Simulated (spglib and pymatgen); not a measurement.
Film: Rb3MoF6, Fm-3m (No. 225), a = b = c = 9.2935 Å, α = β = γ = 90.00°.

Substrate: Pt, Fm-3m (No. 225), a = b = c = 3.9432 Å, α = β = γ = 90.00°; face (110).

Problem. Find a small coincidence cell for low-index faces of Rb3MoF6 on Pt (110), and its misfit.

Solution. This is not unique; one that fits is lattice matching after Zur and McGill, cells up to 250 Å², about 3 % in length and 1 % in angle, strain as put on the film; geometry alone, chemistry at the interface ignored.

```json
[
 {"film face": "(001)", "film meshes": "none", "substrate meshes": "–", "area (Å²)": "–", "side 1 (Å)": "–", "side 2 (Å)": "–", "angle (°)": "–", "strain 1 (%)": "–", "strain 2 (%)": "–"},
 {"film face": "(110)", "film meshes": "2", "substrate meshes": "11", "area (Å²)": "120.9", "side 1 (Å)": "9.25", "side 2 (Å)": "13.08", "angle (°)": "90.0", "strain 1 (%)": "-0.5", "strain 2 (%)": "-0.5"},
 {"film face": "(111)", "film meshes": "6", "substrate meshes": "20", "area (Å²)": "219.9", "side 1 (Å)": "11.15", "side 2 (Å)": "19.72", "angle (°)": "90.0", "strain 1 (%)": "-2.0", "strain 2 (%)": "+0.0"},
 {"film face": "(211)", "film meshes": "none", "substrate meshes": "–", "area (Å²)": "–", "side 1 (Å)": "–", "side 2 (Å)": "–", "angle (°)": "–", "strain 1 (%)": "–", "strain 2 (%)": "–"}
]
```

Pt: The structure is the DFT-relaxed one (GGA, GGA+U or r2SCAN) of Materials Project entry mp-126.

Coordinates from mp-1113829 of the Materials Project (computed, not measured). Worked out with spglib and pymatgen to 0.01 Å.
